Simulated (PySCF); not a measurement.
Gas-phase reaction: 3 GaI + 3 Cl2 → GaI3 + 2 GaCl3

Method: PySCF energies plus ideal-gas RRHO corrections (1 bar). † marks an energy on the PBE0/def2-TZVP geometry and frequencies; other levels use their own. CCSD(T) freezes the core. All species are closed-shell singlets. I: scalar-relativistic def2 core potential, no spin-orbit coupling. Ga: all electrons, no relativistic terms. CCSD(T) isn't extrapolated to the basis-set limit; its ΔH°(298 K) is -1261.2 kJ in def2-SVP and -1213.2 kJ in def2-TZVPP. The harmonic model lacks anharmonicity and excited electronic states, which grow with temperature; levels with a mode under 35 cm⁻¹ are left out. Soft modes under 120 cm⁻¹ make the harmonic entropy rough for GaI3.

| level | ΔE electronic, kJ | ΔH°(298 K), kJ | ΔS°(298 K), J/K | ΔG°(1400 K), kJ |
|---|---|---|---|---|
| BLYP/def2-TZVP† | -956 | -946 | -411 | -395 |
| CCSD(T)/def2-SVP† | -1270 | -1261 | -411 | -710 |
| CCSD(T)/def2-TZVPP† | -1222 | -1213 | -411 | -662 |
| HF/def2-TZVP† | -1222 | -1213 | -411 | -662 |
| PBE0/def2-QZVP† | -1138 | -1129 | -411 | -578 |
| PBE0/def2-TZVP | -1148 | -1139 | -411 | -588 |
| LDA/def2-TZVP† | -1166 | -1157 | -411 | -606 |
| ωB97M-V/def2-TZVP† | -1151 | -1141 | -411 | -590 |
| ωB97X-V/def2-TZVP† | -1208 | -1199 | -411 | -648 |
ΔH° is lowest at CCSD(T)/def2-SVP† and highest at BLYP/def2-TZVP†. No reference value is set beside these.
